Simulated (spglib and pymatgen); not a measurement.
Film: LuAlFe, Amm2 (No. 38), a = 8.5784 Å, b = 5.3246 Å, c = 9.1274 Å, α = β = γ = 90.00°.

Substrate: CaF2, Fm-3m (No. 225), a = b = c = 5.5160 Å, α = β = γ = 90.00°; face (001).

How well do low-index faces of LuAlFe match CaF2 (001)? Give a small common cell within about 3 % in length and 1 % in angle.

Several could match; the one computed here: lattice matching after Zur and McGill, cells up to 250 Å², about 3 % in length and 1 % in angle, strain as put on the film; geometry alone, chemistry at the interface ignored.

| film face | film meshes | substrate meshes | area (Å²) | side 1 (Å) | side 2 (Å) | angle (°) | strain 1 (%) | strain 2 (%) |
|---|---|---|---|---|---|---|---|---|
| (100) | none | – | – | – | – | – | – | – |
| (010) | none | – | – | – | – | – | – | – |
| (001) | 5 | 15 | 228.2 | 8.72 | 26.16 | 90.0 | +1.7 | -1.7 |
| (110) | none | – | – | – | – | – | – | – |

CaF2: Coordinates from mp-2741 of the Materials Project (computed, not measured).

Structure: Materials Project mp-1222488, relaxed with DFT. Analysis: spglib and pymatgen, 0.01 Å.
